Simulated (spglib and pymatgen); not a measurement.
The cell below is in an arbitrary setting: basis, origin, orientation and order of atoms are not standard.

```
CELL_PARAMETERS angstrom
      5.64824    -2.55260     1.43137
     -2.37767     4.68023     3.59295
      2.99846    -8.33400     1.57733
ATOMIC_POSITIONS crystal
  F  0.65136 0.29796 0.69202
  F  0.65136 0.29796 0.11442
  F  0.65136 0.87556 0.69202
  F  0.22896 0.29796 0.11442
  F  0.65136 0.72036 0.11442
  F  0.07376 0.29796 0.69202
  Ga 0.65136 0.29796 0.90322
  Rb 0.65136 0.29796 0.40322
  Rb 0.15136 0.79796 0.15322
  Rb 0.15136 0.79796 0.65322
```

### Question
Find the space group, the conventional cell and the occupied Wyckoff positions.

### Answer
Cubic, point group m-3m, Pearson symbol cF40; the primitive cell holds 10 atoms. Sites, in one of the equivalent choices of origin:

Space group Fm-3m (No. 225); a = 8.996 Å, b = 8.996 Å, c = 8.996 Å, α = 90.00°, β = 90.00°, γ = 90.00°

```
atom  site  symmetry       x       y       z
----  ----  --------  ------  ------  ------
Rb      8c      -43m  0.2500  0.2500  0.2500
Rb      4b      m-3m  0.5000  0.5000  0.5000
Ga      4a      m-3m  0.0000  0.0000  0.0000
F      24e      4m.m  0.0000  0.0000  0.2112
```

Structure: Materials Project mp-1113627, relaxed with DFT. Worked out with spglib and pymatgen to 0.01 Å.
